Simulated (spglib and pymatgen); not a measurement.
## HoPt3: a form to analyse

Here is the system:

```
CELL_PARAMETERS angstrom
      4.08448     0.00000     0.00000
      0.00000     4.08448     0.00000
      0.00000     0.00000     4.08448
ATOMIC_POSITIONS crystal
  Ho 0.00000 0.00000 0.00000
  Pt 0.00000 0.50000 0.50000
  Pt 0.50000 0.00000 0.50000
  Pt 0.50000 0.50000 0.00000
```

Determine the space group and list the independent atoms.

Cubic, point group m-3m, Pearson symbol cP4, Cu3Au type structure; the primitive cell holds 4 atoms. Sites, in one of the equivalent choices of origin:

Space group Pm-3m (No. 221); a = b = c = 4.0845 Å, α = β = γ = 90.00°

```
atom  site  symmetry       x       y       z
----  ----  --------  ------  ------  ------
Ho      1a      m-3m  0.0000  0.0000  0.0000
Pt      3c    4/mm.m  0.0000  0.5000  0.5000
```

Structure: Materials Project mp-195, relaxed with DFT. (spglib and pymatgen; tolerance 0.01 Å.)
